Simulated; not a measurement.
# Fermi-contact shifts in Li3FeP2O8

Wanted: contact shifts and dipolar anisotropies of 7Li, 31P and 17O in paramagnetic Li3FeP2O8 at 320 K.

Main program and level: unnamed code; DFT, PBEsol+U, plane-wave PAW, default files (PAW set soft_2), collinear spin, scalar-relativistic.

### Step 1. The structure

The cell holds 28 atoms: 2 Fe, 4 P, 16 O and 6 Li. Cell: a = 4.797 Å, b = 5.822 Å, c = 10.270 Å, α = 90.0°, β = 89.0°, γ = 90.0°.

The cell is a computed entry of the Materials Project; it need not be the form that is stable at ambient conditions. The atoms were relaxed beforehand at this level of theory at fixed cell, with all moments parallel.

### Step 2. Saturated spin state

With all Fe moments parallel, the spin density at each nucleus is that of the fully magnetised paramagnet. A Hubbard U holds the open shell closer to the ion than the plain functional does, which changes how much spin reaches the ligands.

The input, input.yaml:

```yaml
crystal:
  lattice:
    - [4.7968097834, 0.0, 0.0]
    - [0.001019163, 5.8215879336, 0.0]
    - [0.1865433579, 0.0003240174, 10.2680779942]
  atoms:
    - { symbol: Fe, position: [0.0177590975, 0.7505137001, 0.2743651804], spin: 5.0 }
    - { symbol: Fe, position: [0.9822359624, 0.2505932047, 0.7256355239], spin: 5.0 }
    - { symbol: P, position: [0.0642844693, 0.2505079957, 0.4110216019] }
    - { symbol: P, position: [0.9357156389, 0.7505970181, 0.5889794613] }
    - { symbol: P, position: [0.6037340369, 0.7505746892, 0.097962541] }
    - { symbol: P, position: [0.3962630241, 0.250625629, 0.9020365884] }
    - { symbol: O, position: [0.1995834921, 0.4616455299, 0.3387612954] }
    - { symbol: O, position: [0.1997783929, 0.0391938913, 0.3389515417] }
    - { symbol: O, position: [0.8004213387, 0.9617538982, 0.6612431943] }
    - { symbol: O, position: [0.8002129092, 0.5393033188, 0.661044697] }
    - { symbol: O, position: [0.7436886932, 0.958445162, 0.1711292002] }
    - { symbol: O, position: [0.7435744078, 0.5425645514, 0.1710879871] }
    - { symbol: O, position: [0.2562530921, 0.4585086128, 0.8288671516] }
    - { symbol: O, position: [0.2564807883, 0.0426270437, 0.8289148848] }
    - { symbol: O, position: [0.802594746, 0.7506815442, 0.450274629] }
    - { symbol: O, position: [0.1974046691, 0.2506028504, 0.5497263661] }
    - { symbol: O, position: [0.7481797601, 0.2505006151, 0.413645218] }
    - { symbol: O, position: [0.2518210828, 0.750558242, 0.5863542749] }
    - { symbol: O, position: [0.282588036, 0.7505871948, 0.1169477759] }
    - { symbol: O, position: [0.7174100321, 0.250625156, 0.8830511021] }
    - { symbol: O, position: [0.314691034, 0.2506691617, 0.0458213988] }
    - { symbol: O, position: [0.6853103191, 0.7506104572, 0.954178061] }
    - { symbol: Li, position: [0.4998071241, 1.00011291, 0.4993760198] }
    - { symbol: Li, position: [0.5001956984, 0.5001120265, 0.5006245681] }
    - { symbol: Li, position: [0.4860109972, 0.2513674067, 0.228454886] }
    - { symbol: Li, position: [0.5139943944, 0.7514706378, 0.7715462832] }
    - { symbol: Li, position: [0.9047677322, 0.2500941991, 0.0646976234] }
    - { symbol: Li, position: [0.0952305312, 0.7500823537, 0.9353034448] }
magnetization:
  spin_polarized: true
kpoints:
  mp_grid: { grid: [4, 4, 2] }
scf:
  lower_state_search: "off"
  occupations: { method: fermi_dirac, width: 0.02 }
hamiltonian:
  xc: pbesol
  hubbard: [{ species: Fe, l: d, u_eff: 4 }]
output:
  efg:
    contact_densities: true
    quadrupole_moments_barn: { O: -0.02558, Li: -0.0401 }
  forces: false
  write_density: true
  write_potential: true
  elf: true
  volumetric_format: npy
```

Started as:

```console
$ dft run input.yaml --threads 8 --pin off --max-ram 16384MiB --backend cpu --events-out ev --progress --plain --runs-dir out
```

Numbers of over 12 decimals in the logs are rounded to 6 here.

The log of the run:

```text
[a pick of lines, long numbers rounded; other set-up, energy and force rows are left out]
Functional definition: PBEsol
Crystal: 28 atoms, lattice volume = 286.737 Å³
Basis set: ecut = 420 eV, 5593 PW (Γ)
Symmetry: 1 space group operations
Magnetic group: BNS 1.1 (UNI 1), of the structure as read, at distance tolerance 6.6e-5 Å
k-points: 20 of 32 (time reversal used)
Functional: x = pbesol(κ = 0.804, μ = 0.123457), c = pbesol(β = 0.046)
SCF iter   1: F=—  HF=-22082.642568 eV  |F-HF|=—  |Δ(HF+E_count)|=         —  Δρ=2.65e-1 (↑5.39e-2 ↓2.65e-1)  dr2=3.15e2  dr2_m=3.74e1  M=3.815 μB ∫|m|=4.039 μB  β_m=0.30  ethr=3.10e-3  ⟨swp⟩=6.9  Hψ=21325  notcnv=0  defer=197
preconditioner: auto → Kerker (q_TF=auto, 2.491 Å⁻¹)  [metal: Δε(μ)=0.010 eV  Ē_g=16.019 eV  σ=0.020 eV  W_gap=0.12  n_scr=70 (ndim 8)  ℏωp=25.8 eV  f_vac=0.000  D(μ)=21.74/eV (n_scr^D=246)]
SCF iter   2: F=—  HF=-22074.117777 eV  |F-HF|=—  |Δ(HF+E_count)|=    8.52e0  Δρ=8.62e-2 (↑5.20e-2 ↓8.62e-2)  dr2=3.67e1  dr2_m=2.46e0  M=10.000 μB ∫|m|=10.003 μB  β_m=1.00  ethr=3.10e-3  ⟨swp⟩=4.5  Hψ=10380  notcnv=0  defer=1005
preconditioner: auto → Resta (q_TF=auto, 2.491 Å⁻¹)  ε∞=3.5  [insulator: Δε(μ)=2.839 eV  Ē_g=16.140 eV  σ=0.020 eV  W_gap=1.00  n_scr=70 (ndim 8)  ℏωp=25.8 eV  f_vac=0.000  D(μ)=0.00/eV (n_scr^D=0)  ε∞_Penn≈3.5]
SCF iter   3: F=—  HF=-22067.009728 eV  |F-HF|=—  |Δ(HF+E_count)|=    7.11e0  Δρ=3.82e-2 (↑3.42e-2 ↓3.82e-2)  dr2=1.25e1  dr2_m=3.62e-2  M=10.000 μB ∫|m|=10.013 μB  β_m=1.00  ethr=3.10e-3  ⟨swp⟩=3.0  Hψ=9195  notcnv=0  defer=1017
SCF iter   4: F=—  HF=-22065.854304 eV  |F-HF|=—  |Δ(HF+E_count)|=    1.16e0  Δρ=1.69e-2 (↑1.27e-2 ↓1.69e-2)  dr2=1.19e0  dr2_m=1.22e-1  M=10.000 μB ∫|m|=10.010 μB  β_m=0.30  ethr=3.10e-3  ⟨swp⟩=3.6  Hψ=9347  notcnv=0  defer=1012
SCF iter   5: F=—  HF=-22066.413002 eV  |F-HF|=—  |Δ(HF+E_count)|=   5.59e-1  Δρ=1.16e-2 (↑1.02e-2 ↓1.16e-2)  dr2=1.21e0  dr2_m=8.02e-3  M=10.000 μB ∫|m|=10.021 μB  β_m=1.00  ethr=7.20e-4  ⟨swp⟩=3.9  Hψ=8553  notcnv=0  defer=1001
SCF iter   6: F=—  HF=-22066.439617 eV  |F-HF|=—  |Δ(HF+E_count)|=   2.66e-2  Δρ=6.27e-3 (↑6.27e-3 ↓5.15e-3)  dr2=3.79e-1  dr2_m=2.86e-3  M=10.000 μB ∫|m|=10.023 μB  β_m=0.30  ethr=7.20e-4  ⟨swp⟩=2.5  Hψ=6553  notcnv=0  defer=999
SCF iter   7: F=—  HF=-22066.488785 eV  |F-HF|=—  |Δ(HF+E_count)|=   4.92e-2  Δρ=2.81e-3 (↑2.81e-3 ↓1.83e-3)  dr2=2.12e-2  dr2_m=1.06e-2  M=10.000 μB ∫|m|=10.023 μB  β_m=0.30  ethr=2.28e-4  ⟨swp⟩=3.0  Hψ=6150  notcnv=0  defer=999
SCF iter   8: F=—  HF=-22066.547220 eV  |F-HF|=—  |Δ(HF+E_count)|=   5.84e-2  Δρ=2.00e-3 (↑2.00e-3 ↓1.78e-3)  dr2=2.72e-3  dr2_m=8.38e-3  M=10.000 μB ∫|m|=10.025 μB  β_m=0.30  ethr=1.28e-5  ⟨swp⟩=3.0  Hψ=7434  notcnv=0  defer=996
SCF iter   9: F=—  HF=-22066.580558 eV  |F-HF|=—  |Δ(HF+E_count)|=   3.33e-2  Δρ=2.38e-3 (↑1.13e-3 ↓2.38e-3)  dr2=7.13e-3  dr2_m=7.55e-3  M=10.000 μB ∫|m|=10.026 μB  β_m=0.30  ethr=1.64e-6  ⟨swp⟩=2.4  Hψ=7357  notcnv=0  defer=996
SCF iter  10: F=—  HF=-22066.595942 eV  |F-HF|=—  |Δ(HF+E_count)|=   1.54e-2  Δρ=1.40e-3 (↑8.81e-4 ↓1.40e-3)  dr2=1.42e-3  dr2_m=3.35e-3  M=10.000 μB ∫|m|=10.028 μB  β_m=0.30  ethr=1.64e-6  ⟨swp⟩=2.4  Hψ=7229  notcnv=0  defer=996
[...]
SCF iter  13: F=—  HF=-22066.614137 eV  |F-HF|=—  |Δ(HF+E_count)|=   5.55e-3  Δρ=3.06e-4 (↑1.28e-4 ↓3.06e-4)  dr2=3.54e-4  dr2_m=4.00e-5  M=10.000 μB ∫|m|=10.034 μB  β_m=0.58  ethr=2.46e-8  ⟨swp⟩=3.0  Hψ=10232  notcnv=0  defer=996
SCF iter  14: F=—  HF=-22066.614097 eV  |F-HF|=—  |Δ(HF+E_count)|=   3.97e-5  Δρ=1.07e-4 (↑4.77e-5 ↓1.07e-4)  dr2=1.77e-5  dr2_m=8.95e-6  M=10.000 μB ∫|m|=10.035 μB  β_m=0.72  ethr=2.46e-8  ⟨swp⟩=2.2  Hψ=7347  notcnv=0  defer=996
SCF iter  15: F=—  HF=-22066.614124 eV  |F-HF|=—  |Δ(HF+E_count)|=   2.65e-5  Δρ=6.21e-5 (↑3.28e-5 ↓6.21e-5)  dr2=1.73e-5  dr2_m=1.73e-6  M=10.000 μB ∫|m|=10.035 μB  β_m=0.66  ethr=1.06e-8  ⟨swp⟩=2.0  Hψ=7015  notcnv=0  defer=996
SCF iter  16: F=—  HF=-22066.614122 eV  |F-HF|=—  |Δ(HF+E_count)|=   1.54e-6  Δρ=1.45e-5 (↑6.34e-6 ↓1.45e-5)  dr2=5.86e-7  dr2_m=1.86e-7  M=10.000 μB ∫|m|=10.035 μB  β_m=0.74  ethr=1.04e-8  ⟨swp⟩=2.0  Hψ=5852  notcnv=0  defer=996
iter 17 met the thresholds in force, and the SCF goes on: an eigenvalue changes by 0.51 meV, over its tolerance of 0.50 meV (output.eigenvalues, Limitations)
SCF iter  17: F=-22066.614122 eV  HF=-22066.614122 eV  |F-HF|=2.41e-8  |Δ(HF+E_count)|=   6.31e-8  Δρ=3.57e-6 (↑2.51e-6 ↓3.57e-6)  dr2=6.24e-8  dr2_m=1.06e-8  M=10.000 μB ∫|m|=10.035 μB  β_m=0.82  ethr=6.02e-11  ⟨swp⟩=13.9  Hψ=29647  notcnv=0
iter 18 met the thresholds in force, and the SCF goes on: an eigenvalue changes by 0.10 meV, over its tolerance of 0.07 meV (output.eigenvalues, Limitations)
SCF iter  18: F=-22066.614122 eV  HF=-22066.614122 eV  |F-HF|=2.04e-8  |Δ(HF+E_count)|=   9.68e-9  Δρ=1.88e-6 (↑1.71e-6 ↓1.88e-6)  dr2=2.91e-8  dr2_m=3.50e-10  M=10.000 μB ∫|m|=10.035 μB  β_m=1.00  ethr=3.76e-11  ⟨swp⟩=1.6  Hψ=11352  notcnv=0
SCF iter  19: F=-22066.614122 eV  HF=-22066.614122 eV  |F-HF|=1.38e-7  |Δ(HF+E_count)|=   3.49e-8  Δρ=4.18e-6 (↑3.69e-6 ↓4.18e-6)  dr2=1.51e-7  dr2_m=1.28e-9  M=10.000 μB ∫|m|=10.035 μB  β_m=1.00  ethr=1.76e-11  ⟨swp⟩=3.1  Hψ=7577  notcnv=0  κ⁻¹=1.0e0(r=1)
[...]
electrostatic potential = -620.085853 V   contact ρ = 2142.588220 e/Å³   contact ρ_s (e/Å³): all electrons +0.678175, valence +0.829149
  atom  11  O  V_zz =    +6.958506   η = 0.8287   by run symmetry: allowed   C_q = -4.3040 MHz
            electrostatic potential = -620.222521 V   contact ρ = 2143.235645 e/Å³   contact ρ_s (e/Å³): all electrons +0.437578, valence +0.612475
  atom  12  O  V_zz =    +6.955861   η = 0.8285   by run symmetry: allowed   C_q = -4.3024 MHz
            electrostatic potential = -620.223592 V   contact ρ = 2143.233067 e/Å³   contact ρ_s (e/Å³): all electrons +0.437203, valence +0.611874
  atom  13  O  V_zz =    +6.956914   η = 0.8290   by run symmetry: allowed   C_q = -4.3030 MHz
            electrostatic potential = -620.222648 V   contact ρ = 2143.235835 e/Å³   contact ρ_s (e/Å³): all electrons +0.437610, valence +0.612492
  atom  14  O  V_zz =    +6.957285   η = 0.8282   by run symmetry: allowed   C_q = -4.3032 MHz
            electrostatic potential = -620.223477 V   contact ρ = 2143.232947 e/Å³   contact ρ_s (e/Å³): all electrons +0.437161, valence +0.611844
  atom  15  O  V_zz =    +8.906433   η = 0.4897   by run symmetry: allowed   C_q = -5.5088 MHz
            electrostatic potential = -620.148741 V   contact ρ = 2142.605875 e/Å³   contact ρ_s (e/Å³): all electrons +0.640062, valence +0.768849
  atom  16  O  V_zz =    +8.906364   η = 0.4898   by run symmetry: allowed   C_q = -5.5088 MHz
            electrostatic potential = -620.148729 V   contact ρ = 2142.605937 e/Å³   contact ρ_s (e/Å³): all electrons +0.640052, valence +0.768834
  atom  17  O  V_zz =    +8.612953   η = 0.0773   by run symmetry: allowed   C_q = -5.3273 MHz
            electrostatic potential = -620.638059 V   contact ρ = 2142.776276 e/Å³   contact ρ_s (e/Å³): all electrons +0.012931, valence +0.021668
  atom  18  O  V_zz =    +8.613119   η = 0.0772   by run symmetry: allowed   C_q = -5.3274 MHz
            electrostatic potential = -620.638072 V   contact ρ = 2142.776374 e/Å³   contact ρ_s (e/Å³): all electrons +0.012931, valence +0.021669
  atom  19  O  V_zz =    +9.313251   η = 0.4903   by run symmetry: allowed   C_q = -5.7604 MHz
            electrostatic potential = -620.239111 V   contact ρ = 2142.485285 e/Å³   contact ρ_s (e/Å³): all electrons +0.664708, valence +0.799745
  atom  20  O  V_zz =    +9.313280   η = 0.4903   by run symmetry: allowed   C_q = -5.7605 MHz
            electrostatic potential = -620.239101 V   contact ρ = 2142.485266 e/Å³   contact ρ_s (e/Å³): all electrons +0.664724, valence +0.799771
  atom  21  O  V_zz =    +8.065742   η = 0.2469   by run symmetry: allowed   C_q = -4.9888 MHz
            electrostatic potential = -620.876509 V   contact ρ = 2142.892831 e/Å³   contact ρ_s (e/Å³): all electrons +0.042887, valence +0.085624
  atom  22  O  V_zz =    +8.065843   η = 0.2469   by run symmetry: allowed   C_q = -4.9889 MHz
            electrostatic potential = -620.876490 V   contact ρ = 2142.892784 e/Å³   contact ρ_s (e/Å³): all electrons +0.042885, valence +0.085621
  atom  23  Li V_zz =    -0.130089   η = 0.6055   by run symmetry: allowed   C_q = +0.1261 MHz
            electrostatic potential = -168.658549 V   contact ρ = 92.910057 e/Å³   contact ρ_s (e/Å³): all electrons +0.003791, valence +0.003824
  atom  24  Li V_zz =    -0.130291   η = 0.5993   by run symmetry: allowed   C_q = +0.1263 MHz
            electrostatic potential = -168.657402 V   contact ρ = 92.909801 e/Å³   contact ρ_s (e/Å³): all electrons +0.003774, valence +0.003806
  atom  25  Li V_zz =    +0.098954   η = 0.0702   by run symmetry: allowed   C_q = -0.0959 MHz
            electrostatic potential = -168.598510 V   contact ρ = 92.869822 e/Å³   contact ρ_s (e/Å³): all electrons +0.005955, valence +0.005935
  atom  26  Li V_zz =    +0.098942   η = 0.0702   by run symmetry: allowed   C_q = -0.0959 MHz
            electrostatic potential = -168.598545 V   contact ρ = 92.869830 e/Å³   contact ρ_s (e/Å³): all electrons +0.005954, valence +0.005935
  atom  27  Li V_zz =    -0.100560   η = 0.4455   by run symmetry: allowed   C_q = +0.0975 MHz
            electrostatic potential = -168.281629 V   contact ρ = 92.908988 e/Å³   contact ρ_s (e/Å³): all electrons +0.007971, valence +0.007891
  atom  28  Li V_zz =    -0.100563   η = 0.4456   by run symmetry: allowed   C_q = +0.0975 MHz
            electrostatic potential = -168.281687 V   contact ρ = 92.908999 e/Å³   contact ρ_s (e/Å³): all electrons +0.007971, valence +0.007890
--- Band table (eV; the first three rows and the last of 40) ---
  k-point 0 ↑: bands = ["-86.0538", "-86.0538", "-52.2204", "-52.2204", "-52.1533", "-52.1533", "-52.0315", "-52.0315", "-37.7057", "-37.7033", "-37.3618", "-37.3602", "-37.3541", "-37.3412", "-15.7808", "-15.4490", "-15.4081", "-15.2456", "-13.2089", "-13.0767", "-13.0294", "-13.0262", "-13.0170", "-12.9383", "-12.8891", "-12.7065", "-12.6843", "-12.6801", "-12.6309", "-12.5058", "-3.5342", "-3.4626", "-2.9135", "-2 [...]
  k-point 1 ↑: bands = ["-86.0538", "-86.0538", "-52.2204", "-52.2204", "-52.1533", "-52.1533", "-52.0315", "-52.0315", "-37.7057", "-37.7033", "-37.3618", "-37.3602", "-37.3541", "-37.3412", "-15.7686", "-15.5188", "-15.3351", "-15.2605", "-13.2048", "-13.0759", "-13.0329", "-13.0272", "-13.0127", "-12.9454", "-12.8875", "-12.7055", "-12.6877", "-12.6810", "-12.6341", "-12.4997", "-3.4840", "-3.4614", "-3.0106", "-2 [...]
  k-point 2 ↑: bands = ["-86.0538", "-86.0538", "-52.2204", "-52.2204", "-52.1533", "-52.1533", "-52.0315", "-52.0315", "-37.7054", "-37.7036", "-37.3613", "-37.3603", "-37.3525", "-37.3433", "-15.7144", "-15.4323", "-15.4277", "-15.3009", "-13.2581", "-13.1215", "-13.0260", "-13.0154", "-12.9974", "-12.8990", "-12.8598", "-12.7507", "-12.7364", "-12.6746", "-12.5810", "-12.5090", "-3.5382", "-3.4896", "-2.9337", "-2 [...]
  k-point 19 ↓: bands = ["-81.0697", "-81.0697", "-47.3287", "-47.3287", "-47.2606", "-47.2606", "-47.1918", "-47.1918", "-37.7022", "-37.7022", "-37.3590", "-37.3589", "-37.3472", "-37.3464", "-15.3606", "-15.3603", "-15.1491", "-15.1491", "-13.1589", "-13.1588", "-12.9388", "-12.9387", "-12.8812", "-12.8808", "-12.7099", "-12.7098", "-12.5565", "-12.5564", "-12.4356", "-12.4356", "-2.7944", "-2.7942", "-2.3144", "- [...]
Occupation matrices written to <dir>
[key lines of the parts left out:]
SCF converged after 20 iterations
Magnetization: 10.0000 μB (88.0000 up, 78.0000 down)
Free energy (F): -22066.614122 eV
Fermi energy:    5.882365 eV
```

It took 22 s on 8 threads of Intel Xeon 6975P-C (Granite Rapids), shared host; peak memory 2.2 GiB; 2.8 min of CPU time.

The cell holds 10.00 μB on 2 Fe, so S = 2.50. The contact field is B = (2μ₀/3) μB ρ_s, 7.769 T for 1 e/Å³, and A_iso = γB/(2πS) sums over all ions. The valence part leaves out the polarisation of the shells that the files keep in the core (H has none; for Li and Na most or all inner electrons count as valence):

```
 site  atom  atoms in cell                                 links to Fe  field (T)  valence part (T)  A_iso (MHz)
Li(1)    23              2       4 Fe through links of 117 to 123° (4)     0.0295            0.0297        0.195
Li(2)    25              2       4 Fe through links of 125 to 132° (4)     0.0463            0.0461        0.306
Li(3)    27              2       3 Fe through links of 116 to 119° (3)     0.0619            0.0613        0.410
 P(1)     3              2       3 Fe through links of 126 to 129° (3)       1.60              1.58         11.1
 P(2)     5              2  2 Fe through links of 94° (2) and 135° (1)      0.443             0.435         3.05
 O(1)     7              4                    bonded to 1 Fe at 2.01 Å       5.27              6.45        -12.2
 O(2)    11              4                    bonded to 1 Fe at 2.09 Å       3.40              4.76        -7.85
 O(3)    15              2                    bonded to 1 Fe at 2.06 Å       4.97              5.97        -11.5
 O(4)    17              2                          no Fe within 3.2 Å      0.100             0.168       -0.232
 O(5)    19              2                    bonded to 1 Fe at 2.04 Å       5.16              6.21        -11.9
 O(6)    21              2                          no Fe within 3.2 Å      0.333             0.665       -0.770
```

Spin density in the ac plane at fractional y = 0.250, with atoms of Fe and P and O and Li within 0.2 Å of it.

Ten even steps from '0' (0.0 e/Å³) to '9' (7.3 e/Å³), each cell a mean:
```
00000000000000
00000000000000
00000000000000
00000000000000
00000000000000
41000000000014
93000000000029
21000000000002
00000000000000
00000000000000
00000000000000
00000000000000
00000000000000
00000000000000
00000000000000
00000000000000
00000000000000
00000000000000
00000000000000
00000000000000
00000000000000
00000000000000
00000000000000
00000000000000
```
Columns run along a (4.8 Å), rows up along c (10.3 Å). Atoms in or near the plane, at fractional coordinates: Fe at (0.98, 0.73), P at (0.06, 0.41), P at (0.40, 0.90), O at (0.20, 0.55), O at (0.75, 0.41), O at (0.72, 0.88), O at (0.31, 0.05), Li at (0.49, 0.23), Li at (0.90, 0.06).

### Step 3. Reversing single moments

Above the ordering point the moments are not free: their couplings set the Weiss constant, which scales every shift. Reversing one ion measures these couplings, and shows at once how much of each shift that ion sends.

Edit input.yaml of step 2 so:

```diff
@@ -6,4 +6,4 @@
   atoms:
-    - { symbol: Fe, position: [0.0177590975, 0.7505137001, 0.2743651804], spin: 5.0 }
-    - { symbol: Fe, position: [0.9822359624, 0.2505932047, 0.7256355239], spin: 5.0 }
+    - { symbol: Fe, position: [0.0177590975, 0.7505137001, 0.2743651804], spin: -4.0 }
+    - { symbol: Fe, position: [0.9822359624, 0.2505932047, 0.7256355239], spin: 4.0 }
     - { symbol: P, position: [0.0642844693, 0.2505079957, 0.4110216019] }
@@ -49,5 +49 @@
   forces: false
-  write_density: true
-  write_potential: true
-  elf: true
-  volumetric_format: npy
```

The log of the run:

```text
[a pick of lines, long numbers rounded; other set-up, energy and force rows are left out]
[...]
atom   1  Fe V_zz =    -3.726129   η = 0.9627   by run symmetry: allowed
[...]
atom   2  Fe V_zz =    -3.725947   η = 0.9626   by run symmetry: allowed
[...]
atom   3  P  V_zz =    -2.404191   η = 0.0434   by run symmetry: allowed
[...]
atom   4  P  V_zz =    -2.404243   η = 0.0437   by run symmetry: allowed
[...]
atom   5  P  V_zz =    -2.176180   η = 0.5310   by run symmetry: allowed
[...]
atom   6  P  V_zz =    -2.176171   η = 0.5308   by run symmetry: allowed
[...]
atom   7  O  V_zz =    +8.883425   η = 0.3648   by run symmetry: allowed   C_q = -5.4946 MHz
[...]
atom   8  O  V_zz =    +8.883566   η = 0.3670   by run symmetry: allowed   C_q = -5.4947 MHz
[...]
atom   9  O  V_zz =    +8.883282   η = 0.3645   by run symmetry: allowed   C_q = -5.4945 MHz
[...]
atom  14  O  V_zz =    +6.960897   η = 0.8270   by run symmetry: allowed   C_q = -4.3055 MHz
[...]
atom  19  O  V_zz =    +9.313974   η = 0.4915   by run symmetry: allowed   C_q = -5.7609 MHz
[...]
atom  20  O  V_zz =    +9.314055   η = 0.4915   by run symmetry: allowed   C_q = -5.7609 MHz
[...]
atom  21  O  V_zz =    +8.067698   η = 0.2461   by run symmetry: allowed   C_q = -4.9900 MHz
[...]
atom  22  O  V_zz =    +8.067780   η = 0.2461   by run symmetry: allowed   C_q = -4.9901 MHz
[...]
atom  23  Li V_zz =    -0.130253   η = 0.5957   by run symmetry: allowed   C_q = +0.1263 MHz
[...]
atom  24  Li V_zz =    -0.130456   η = 0.5896   by run symmetry: allowed   C_q = +0.1265 MHz
[...]
atom  25  Li V_zz =    +0.099107   η = 0.0719   by run symmetry: allowed   C_q = -0.0961 MHz
[...]
atom  26  Li V_zz =    +0.099093   η = 0.0719   by run symmetry: allowed   C_q = -0.0961 MHz
[...]
atom  27  Li V_zz =    -0.100582   η = 0.4467   by run symmetry: allowed   C_q = +0.0975 MHz
[...]
atom  28  Li V_zz =    -0.100583   η = 0.4468   by run symmetry: allowed   C_q = +0.0975 MHz
[...]
Occupation matrices written to <dir>
```

Run time: 16 s. Hardware: 8 threads; peak memory 2.3 GiB; 1.9 min of CPU time.

The parallel state has -22066.6141 eV at zero smearing. Each flip reverses one ion with all its periodic images. It gives an energy and, by half the change of the contact field, the share of that set of ions in each shift at 320 K (ppm; atoms of one site can get unlike shares):

```
atom reversed  energy (eV)  change (meV)    Li(1)       Li(2)      Li(3)         P(1)        P(2)                       O(1)        O(2)
          Fe1  -22066.6409         -26.8  70 / 74  -5.2 / 232  132 / 172  2250 / 5600  -67 / 2240          659 / 660 / 25200  29 / 16600
          Fe2  -22066.6409         -26.8  70 / 74  -5.2 / 232  132 / 172  2250 / 5600  -67 / 2240  659 / 660 / 25100 / 25200  29 / 16600
```

In mean-field theory Θ = ΔE (S + 1) / (6 S k_B), as a plain mean over the flips, not weighted by how often each ion occurs: Θ = -72 K. Couplings between an ion and its own images are missing, and in this cell images lie no farther than 1.2 times the shortest distance between magnetic ions, so couplings that may matter are lost and this Θ is not relied on. Θ = 0 is used for the shifts.

[end of part 1 of 2]

[Logs are printed without paths, hosts, clocks, repeated set-up lines and the standing remarks that a program may print on its own settings, such as how far it seeks lower states.]

[Hosts, paths, dates, database ids (printed as entryN), source tags and the programs' standing remarks are cut or masked in the printed files.]
